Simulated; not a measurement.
# Bands, cutoff and cost in G0W0 for ZrSe2 (1T monolayer)

How do accuracy and time trade against each other in G0W0 on ZrSe2 (1T monolayer)?

Method: G0W0 on PBEsol, plane waves, PAW; PAW set soft_1.

## Step 1: The structure

The cell holds 3 atoms: 1 Zr and 2 Se. Its edges and angles: a = 3.711 Å, b = 3.711 Å, c = 29.500 Å, α = 90.0°, β = 90.0°, γ = 120.0°. Vacuum lies along c.

As a file:

```cif
data_structure
_symmetry_space_group_name_H-M 'P 1'
_symmetry_Int_Tables_number 1
_cell_length_a 3.7112
_cell_length_b 3.7112
_cell_length_c 29.5000
_cell_angle_alpha 90.000
_cell_angle_beta 90.000
_cell_angle_gamma 120.000
_cell_volume 351.87
loop_
_atom_site_label
_atom_site_type_symbol
_atom_site_fract_x
_atom_site_fract_y
_atom_site_fract_z
_atom_site_occupancy
Zr1 Zr 0.00000 0.00000 0.50000 1
Se2 Se 0.33333 0.66667 0.55372 1
Se3 Se 0.66667 0.33333 0.44628 1
```

The structure was relaxed with PBEsol-D3(BJ). The runs that relaxed it are not among those shown. The Coulomb interaction is cut off across the vacuum.

## Step 2: 209 empty bands, screening to 41 eV

Now the one-shot GW correction: screening in the RPA, then the self-energy of the levels asked for. This step takes PAW set soft_1 files.

Contents of input.yaml:

```yaml
crystal:
  lattice:
    - [3.7111983336, 0.0, 0.0]
    - [-1.8555991668, 3.2139920354, 0.0]
    - [0.0, 0.0, 29.5]
  atoms:
    - { symbol: Zr, position: [0.0, 0.0, 0.5] }
    - { symbol: Se, position: [0.3333333333, 0.6666666667, 0.55371567] }
    - { symbol: Se, position: [0.6666666667, 0.3333333333, 0.44628433] }
  periodic: [true, true, false]
kpoints:
  mp_grid: { grid: [6, 6, 1] }
hamiltonian:
  xc: pbesol
  pseudopotentials: { kind: paw, paw: { folder: soft_1 }, xc_functional: pbe }
scf:
  occupations: { method: fixed }
gw:
  n_empty_bands: 209
  ecut_chi: 41
  qp_bands: [v2, c2]
  qp_kpoints: band_edges
  screening: { model: contour_deformation }
```

Started as:

```sh
dft run input.yaml --threads 8 --pin off --max-ram 17510MiB --backend cpu --events-out ev --progress --plain --runs-dir out
```

Numbers of over 12 decimals in the logs are rounded to 6 here.

Log:

```text
Engine: dft, aarch64-unknown-linux-gnu
Pseudopotentials: kind: paw
Pseudopotential: Zr, paw, valence charge 12, recommended cutoff 420 eV (normal), soft_1/Zr.paw
Pseudopotential: Se, paw, valence charge 16, recommended cutoff 420 eV (normal), soft_1/Se.paw
Functional definition: PBEsol
  exchange = pbesol_x
  correlation = pbesol_c
Crystal: 3 atoms, lattice volume = 351.869 Å³
Basis set: ecut = 420 eV, 6867 PW (Γ)
Bands: 27, of which v1, the nominal top of the filled ones, is band 22 counted from 1 (21 counted from 0)
Symmetry: 12 space group operations
Space group: P-3m1 (ITA 164), of the structure as read, at distance tolerance 7.1e-5 Å
k-points: 7 of 36
Non-local potential: Zr, projectors of the file, l = 0: 3, l = 1: 2, l = 2: 2, l = 3: 1
Non-local potential: Se, projectors of the file, l = 0: 2, l = 1: 2, l = 2: 3, l = 3: 1
PAW form: soft (Blöchl's): semilocal exchange-correlation on the pseudo side does not see the compensation charge
PAW frozen core: Zr, regenerated for the run's functional, and the local potential with it (the file was generated under x = pbe(κ = 0.804, μ = 0.219515), c = pbe(β = 0.066725))
PAW frozen core: Se, regenerated for the run's functional, and the local potential with it (the file was generated under x = pbe(κ = 0.804, μ = 0.219515), c = pbe(β = 0.066725))
PAW one-centre angular grid: Zr, 590 points (default); XC on 64 Gauss nodes
PAW one-centre angular grid: Se, 590 points (default); XC on 64 Gauss nodes
Initial density: superposition of atomic densities (neutral atoms: chi_scale 0, normalization atom)
Initial wavefunctions: pseudopotential atomic-orbital guess
Functional: x = pbesol(κ = 0.804, μ = 0.123457), c = pbesol(β = 0.046)
SCF iter   1: F=—  HF=-14981.545618 eV  |F-HF|=—  |Δ(HF+E_count)|=         —  Δρ=1.72e-2  dr2=1.60e0  ethr=3.10e-3  ⟨swp⟩=6.7  Hψ=820  notcnv=0  defer=20
preconditioner: auto → Resta (q_TF=auto, 1.929 Å⁻¹)  ε∞=1.9  [insulator: Δε(μ)=0.795 eV  Ē_g=8.476 eV  n_scr=18 (ndim 8)  ℏωp=7.9 eV  f_vac=0.760  ε∞_Penn≈1.9  vacuum switching on, ρ_ref=5.2e-3 e/Å³]
SCF iter   2: F=—  HF=-14981.061697 eV  |F-HF|=—  |Δ(HF+E_count)|=   4.84e-1  Δρ=6.92e-3  dr2=2.10e-1  ethr=3.10e-3  ⟨swp⟩=4.0  Hψ=400  notcnv=0  defer=20
SCF iter   3: F=—  HF=-14981.040001 eV  |F-HF|=—  |Δ(HF+E_count)|=   2.17e-2  Δρ=4.04e-3  dr2=1.18e-1  ethr=4.78e-4  ⟨swp⟩=3.6  Hψ=354  notcnv=0  defer=20
SCF iter   4: F=—  HF=-14981.022959 eV  |F-HF|=—  |Δ(HF+E_count)|=   1.70e-2  Δρ=1.60e-3  dr2=8.99e-3  ethr=2.67e-4  ⟨swp⟩=3.4  Hψ=274  notcnv=0  defer=21
SCF iter   5: F=—  HF=-14981.023285 eV  |F-HF|=—  |Δ(HF+E_count)|=   3.26e-4  Δρ=3.47e-4  dr2=2.95e-4  ethr=2.04e-5  ⟨swp⟩=3.1  Hψ=352  notcnv=0  defer=20
SCF iter   6: F=—  HF=-14981.023473 eV  |F-HF|=—  |Δ(HF+E_count)|=   1.88e-4  Δρ=1.03e-4  dr2=2.26e-5  ethr=6.70e-7  ⟨swp⟩=3.3  Hψ=387  notcnv=0  defer=21
SCF iter   7: F=—  HF=-14981.023496 eV  |F-HF|=—  |Δ(HF+E_count)|=   2.26e-5  Δρ=2.04e-5  dr2=1.92e-6  ethr=5.14e-8  ⟨swp⟩=3.7  Hψ=430  notcnv=0  defer=20
SCF iter   8: F=-14981.023496 eV  HF=-14981.023496 eV  |F-HF|=3.60e-8  |Δ(HF+E_count)|=   2.49e-7  Δρ=6.08e-6  dr2=6.05e-8  ethr=2.27e-10  ⟨swp⟩=15.7  Hψ=1204  notcnv=0
SCF 1 converged in 8 iterations: F = -14981.023496 eV  dr2 = 6.05e-8
  greatest PAW one-centre occupation: 1.000 electrons in one spin orbital (limit 2), on the Se atom at site 2 (counted from 0), in its partial waves of l = 2
NSCF: frozen V_eff on 7 k-points
G₀W₀ screening: q 1/7
[... further progress lines ...]
SCF converged after 8 iterations
Free energy (F): -14981.023496 eV
Harris-Foulkes:  -14981.023496 eV  (|F-HF|=3.60e-8)
Internal energy: -14981.023496 eV  (E = F + TS)
E sigma→0 (E₀):  -14981.023496 eV
Fermi energy:    -5.455636 eV
--- Per-component energies (eV) ---
  E_band       = -1523.080601
  E_kinetic    = 538.670356
  E_local      = -90038.132694  (includes V_loc(G=0)·N_el)
  E_nonlocal   = -631.265857
  E_hartree    = 44722.434891
  E_xc         = -323.628962
  E_vxc        = -364.011757  (∫ρ·V_xc dr)
  E_paw        = -7081.914283  (= ΣΔE_a)
  E_vpaw       = -473.207760  (= ΣTr[D̂ρ^β])
  E_aug_tail   = -0.000769  (compensation charges beyond the density's cutoff)
  E_ewald      = 37830.631199
  E_core_change = 2.182625  (= ΣΔE_core)
  E_smearing   = -0.000000  (= −TS)
  E_closure    = -0.000000  (closes the sum)
  Σ components = -14981.023496   (vs F -14981.023496, Δ=0.00e0)
--- Band table (eV; the first three rows and the last of 7) ---
  k-point 0: bands = [... 18 lower, -8.0688, -6.8203, -5.4556, -5.4556, -4.4339, -4.4339, -3.9206, -0.9446, ... 1 higher]
  k-point 1: bands = [... 18 lower, -7.9492, -7.2054, -6.3377, -6.1917, -4.5156, -3.6168, -3.3781, -1.8473, ... 1 higher]
  k-point 2: bands = [... 18 lower, -8.4024, -7.9382, -6.7975, -6.5871, -5.0214, -2.9928, -2.7632, -1.1123, ... 1 higher]
  k-point 6: bands = [... 18 lower, -9.1311, -7.7741, -7.7741, -7.6357, -3.5869, -3.0688, -3.0688, -0.9551, ... 1 higher]
--- G₀W₀: contour deformation, 8 samples at zero and on the imaginary axis and 2 off it, 36 q-points, 209 empty bands' worth ---
  eigenvalues of the whole cell's RPA ε∞ on this k-mesh (on a slab, of 1 + 4πα/V) = 1.1711, 6.8576, 6.8576; static W/v taken at q = 0 is 0.362424
  bands read: the sum over 231 bands ends inside a degenerate multiplet in 1 slot, whose members it reads at an even weight; the widest, k=0: bands 231 to 232 (counted from 1) at 1/2 each
  gw.qp_kpoints: band_edges: 6 of 7 stored k-points solved, in 1 pass; an edge of the gap read off the rows below is read off those points alone
    valence top: of the k-points left out ik 6 came nearest to being solved in a further pass, in band 22 (counted from 1, as in the quasiparticle table): it holds the edge there only if its correction is more favourable than any solved in that band by at least 2.170 eV; those differ by 0.168 eV
    conduction bottom: of the k-points left out ik 6 came nearest to being solved in a further pass, in band 23 (counted from 1, as in the quasiparticle table): it holds the edge there only if its correction is more favourable than any solved in that band by at least 1.633 eV; those differ by 0.125 eV
  `?` marks the rows in doubt; gw_qp.tsv's column doubts and the gw_qp event give each row's grounds
    ik  band        ε_KS         Σx   Σc(E_QP)       V_xc       Z   E_QP_lin       E_QP  E_QP is
     0    21     -5.4556   -17.4914     1.6566   -15.8684  0.6936    -5.4221    -5.4220  root
     0    22     -5.4556   -17.4914     1.6566   -15.8684  0.6936    -5.4221    -5.4220  root
     0    23     -4.4339   -10.6533    -4.6218   -16.1040  0.6760    -3.5205    -3.6050  root
     0    24     -4.4339   -10.6533    -4.6218   -16.1040  0.6760    -3.5205    -3.6050  root
     1    21     -6.3377   -16.8339     2.1383   -14.5795  0.6794    -6.4547    -6.4538  root
     1    22     -6.1917   -16.7885     1.4235   -15.4083  0.6838    -6.1485    -6.1483  root
     1    23     -4.5156   -10.3826    -4.3627   -15.5146  0.6774    -3.6782    -3.7464  root
     1    24     -3.6168   -11.2210    -4.6121   -16.6315  0.6619    -2.7442    -2.8185  root
     2    21     -6.7975   -17.1342     2.3125   -14.7143  0.6649    -6.9054    -6.9049  root
     2    22     -6.5871   -17.2068     1.9512   -15.2056  0.6784    -6.6375    -6.6372  root
     2    23     -5.0214   -10.0563    -4.0055   -14.7753  0.6845    -4.2551    -4.3079  root
     2    24     -2.9928   -10.9453    -5.4676   -17.2803  0.6510    -2.0277    -2.1254  root
     3    21     -7.1277   -17.0563     2.4687   -14.4249  0.6615    -7.2925    -7.2904  root
     3    22     -6.5544   -17.4717     2.1753   -15.2063  0.6799    -6.6450    -6.6445  root
     3    23     -5.2196   -10.2503    -3.8069   -14.7614  0.6857    -4.4703    -4.5154  root
     3    24     -2.7732   -11.1096    -5.9066   -17.9389  0.6415    -1.7373    -1.8505  root ?
     4    21     -7.3578   -16.8168     1.9773   -14.8336  0.6608    -7.3636    -7.3636  root
     4    22     -6.4129   -17.3214     2.2173   -15.0110  0.6765    -6.5064    -6.5059  root
     4    23     -4.1666   -10.1995    -4.7378   -15.7163  0.6652    -3.3200    -3.3875  root
     4    24     -3.7602   -10.5311    -4.2008   -15.4519  0.6692    -2.9878    -3.0403  root
     5    21     -7.6798   -17.0745     2.3859   -14.6118  0.6523    -7.7570    -7.7566  root
     5    22     -7.1011   -17.2338     2.4420   -14.6672  0.6611    -7.2270    -7.2257  root
     5    23     -4.2920   -10.4961    -4.2032   -15.4209  0.6736    -3.5110    -3.5704  root
     5    24     -3.1163   -10.5176    -5.1792   -16.5164  0.6532    -2.2187    -2.2967  root
```

Elapsed: 30 s, on 8 threads of Arm Neoverse V1, shared host; peak memory 2 GiB.

Reading the cycles: dr2 is the Hartree energy of the density residual (eV), the measure of convergence; HF is the Harris–Foulkes estimate of the energy, which meets the free energy F at convergence.

Numbers from this step:

- bands summed: 231
- plane waves in the screening matrix: 181
- q-points in the mesh: 36
- G0W0 gap on the mesh: 0.9066 eV
- k of the valence top: 0, 0, 0
- k of the conduction bottom: 0, -0.5, 0
- starting gap on the mesh: 0.2360 eV
- Z at the valence top: 0.6936
- Z at the conduction bottom: 0.6857
- least direct G0W0 gap on the computed points: 1.817 eV

The gap on the mesh goes from 0.24 eV to 0.91 eV, a correction of +0.67 eV. Between the two edge states, bare exchange in place of the xc potential would open the gap by 6.13 eV, and correlation takes back 5.46 eV.

## Step 3: 518 empty bands, screening to 75 eV

Bands and screening cutoff are moved together, since each hides the error of the other.

Changes to input.yaml since step 2:

```diff
@@ -17,5 +17,6 @@
   occupations: { method: fixed }
+  convergence: { dr2_threshold: 1.0e-10 }
 gw:
-  n_empty_bands: 209
-  ecut_chi: 41
+  n_empty_bands: 518
+  ecut_chi: 75.0
   qp_bands: [v2, c2]
```

Log:

```text
[...]
Crystal: 3 atoms, lattice volume = 351.869 Å³
Basis set: ecut = 420 eV, 6867 PW (Γ)
Bands: 27, of which v1, the nominal top of the filled ones, is band 22 counted from 1 (21 counted from 0)
[... 1 set-up line left out ...]
[...]
k-points: 7 of 36
[...]
SCF iter   1: F=—  HF=-14981.545618 eV  |F-HF|=—  |Δ(HF+E_count)|=         —  Δρ=1.72e-2  dr2=1.60e0  ethr=3.10e-3  ⟨swp⟩=6.7  Hψ=820  notcnv=0  defer=20
[...]
SCF iter  11: F=-14981.023496 eV  HF=-14981.023496 eV  |F-HF|=5.46e-11  |Δ(HF+E_count)|=  8.73e-11  Δρ=7.09e-8  dr2=1.95e-11  ethr=1.00e-12  ⟨swp⟩=16.3  Hψ=941  notcnv=0
SCF 1 converged in 11 iterations: F = -14981.023496 eV  dr2 = 1.95e-11
[...]
NSCF: frozen V_eff on 7 k-points
G₀W₀ screening: q 1/7
[... further progress lines ...]
SCF converged after 11 iterations
Free energy (F): -14981.023496 eV
[...]
Internal energy: -14981.023496 eV  (E = F + TS)
E sigma→0 (E₀):  -14981.023496 eV
Fermi energy:    -5.455421 eV
[...]
--- Band table (eV; the first three rows and the last of 7) ---
  k-point 0: bands = [... 18 lower, -8.0686, -6.8200, -5.4554, -5.4554, -4.4337, -4.4337, -3.9203, -0.9444, ... 1 higher]
  k-point 1: bands = [... 18 lower, -7.9490, -7.2052, -6.3375, -6.1915, -4.5154, -3.6166, -3.3779, -1.8471, ... 1 higher]
  k-point 2: bands = [... 18 lower, -8.4022, -7.9380, -6.7973, -6.5869, -5.0212, -2.9926, -2.7630, -1.1121, ... 1 higher]
  k-point 6: bands = [... 18 lower, -9.1309, -7.7739, -7.7739, -7.6355, -3.5867, -3.0686, -3.0686, -0.9549, ... 1 higher]
[...]
0    21     -5.4554   -17.4914     1.3612   -15.8684  0.6869    -5.7217    -5.7173  root
     0    22     -5.4554   -17.4914     1.3612   -15.8684  0.6869    -5.7217    -5.7173  root
     0    23     -4.4337   -10.6533    -4.8294   -16.1041  0.6707    -3.7742    -3.8124  root
     0    24     -4.4337   -10.6533    -4.8294   -16.1041  0.6707    -3.7742    -3.8124  root
     1    21     -6.3375   -16.8339     1.8964   -14.5795  0.6735    -6.7061    -6.6955  root
     1    22     -6.1915   -16.7885     1.1579   -15.4083  0.6778    -6.4171    -6.4138  root
     1    23     -4.5154   -10.3827    -4.5664   -15.5146  0.6724    -3.9203    -3.9498  root
     1    24     -3.6166   -11.2210    -4.8447   -16.6315  0.6570    -3.0189    -3.0508  root
[...]
5    21     -7.6796   -17.0745     2.1667   -14.6118  0.6468    -7.9825    -7.9756  root
     5    22     -7.1009   -17.2338     2.2149   -14.6672  0.6548    -7.4633    -7.4525  root
     5    23     -4.2918   -10.4961    -4.4131   -15.4209  0.6686    -3.7553    -3.7800  root
     5    24     -3.1161   -10.5177    -5.4013   -16.5164  0.6481    -2.4840    -2.5185  root
```

Run time: 2.5 min. Hardware: 8 threads; peak memory 5.3 GiB; 19 min of CPU time.

Numbers from this step:

```yaml
bands_summed: 540
plane_waves_in_the_screening_matrix: 539
q_points_in_the_mesh: 36
g0w0_gap_on_the_mesh: 1.005 eV
k_of_the_valence_top: 0, 0, 0
k_of_the_conduction_bottom: 0, -0.5, 0
starting_gap_on_the_mesh: 0.2360 eV
z_at_the_valence_top: 0.6869
z_at_the_conduction_bottom: 0.6810
least_direct_g0w0_gap_on_the_computed_points: 1.905 eV
```

Against the run with 6×6×1 mesh, 209 empty bands, screening to 41 eV, PAW set soft_1 files, the gap moves by +0.10 eV.

## Step 4: Convergence and cost

Times are wall times on 8 threads of Arm Neoverse V1, shared host, good to a factor of about two.

| mesh | files | frequency | bands summed | cutoff (eV) | start (eV) | G0W0 (eV) | time | host memory (GiB) |
| --- | --- | --- | --- | --- | --- | --- | --- | --- |
| 6×6×1 | PAW set soft_1 | contour deformation | 231 | 41 | 0.236 | 0.907 | 30 s | 2.0 |
| 6×6×1 | PAW set soft_1 | contour deformation | 540 | 75 | 0.236 | 1.005 | 2.5 min | 5.3 |

The parts of the quasiparticle energy at the two band edges (eV; QP = start + Σx + Σc − Vxc):

| run | edge | start | Σx | Σc | Vxc | Z | QP |
| --- | --- | --- | --- | --- | --- | --- | --- |
| 231 bands | valence top | -5.46 | -17.49 | 1.66 | -15.87 | 0.69 | -5.42 |
| 231 bands | conduction bottom | -5.22 | -10.25 | -3.81 | -14.76 | 0.69 | -4.52 |
| 540 bands | valence top | -5.46 | -17.49 | 1.36 | -15.87 | 0.69 | -5.72 |
| 540 bands | conduction bottom | -5.22 | -10.25 | -4.00 | -14.76 | 0.68 | -4.71 |

## Step 5: Summary of results

| Property | Result |
| --- | --- |
| 231 bands, 41 eV | 0.907 eV |
| 540 bands, 75 eV | 1.005 eV |
| estimated limit in bands and cutoff | 1.08 eV |
| mesh and start | 6×6×1, PBEsol |

**Reading.** A line in one over the bands through the two rungs gives 1.08 eV, +0.07 eV from the top rung; with two points alone it is an unchecked estimate. The rungs stand 0.17 eV (231 bands) and 0.07 eV (540 bands) from it. From 231 to 540 bands the gap moves by +0.10 eV while the time grows 5.1-fold. Σc changes by −0.30 eV at the valence top and −0.20 eV at the conduction bottom, so the levels themselves move more than the gap between them. The mesh in the plane is coarse for a sheet; gap and any exciton binding can still move on denser ones. The many-body steps are scalar-relativistic: spin-orbit coupling is not in them.

[Paths, hosts, dates, memory and timing lines, banners, echoed tables and standing remarks are left out of the program output.]

[Logs are printed without paths, hosts, clocks, repeated set-up lines and the standing remarks that a program may print on its own settings, such as how far it seeks lower states.]

[Runs of the session that timed out or met a known fault of the program may be left out.]

[Cells called generated may have been cut or substituted from an entry of the Crystallography Open Database or the Materials Project.]

[Hosts, paths, dates, database ids (printed as entryN), source tags and the programs' standing remarks are cut or masked in the printed files.]
